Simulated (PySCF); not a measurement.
AlF, SMILES [F][Al] (connectivity only; charge and spin as stated), neutral, multiplicity 1.

Coordinates come from a PBE0-D3(BJ)/def2-TZVPD optimisation.

Method: PBE/def2-TZVPD (PySCF).

Isolated molecule, no solvent.

Computed frontier levels, gap, dipole moment and polarisability:
```json
{
  "highest_occupied_level": "-6.23 eV",
  "lowest_empty_level": "-2.09 eV",
  "orbital_gap": "4.14 eV",
  "dipole_moment": "1.44 D",
  "quadrupole, principal values (traceless, Buckingham form, about the centre of nuclear charge)": "-4.66, 2.33, 2.33 D·Å",
  "mean_static_polarisability": "40.3 bohr³ (5.97 Å³)",
  "polarisability_principal_values": "37.9, 41.5, 41.5 bohr³"
}
```
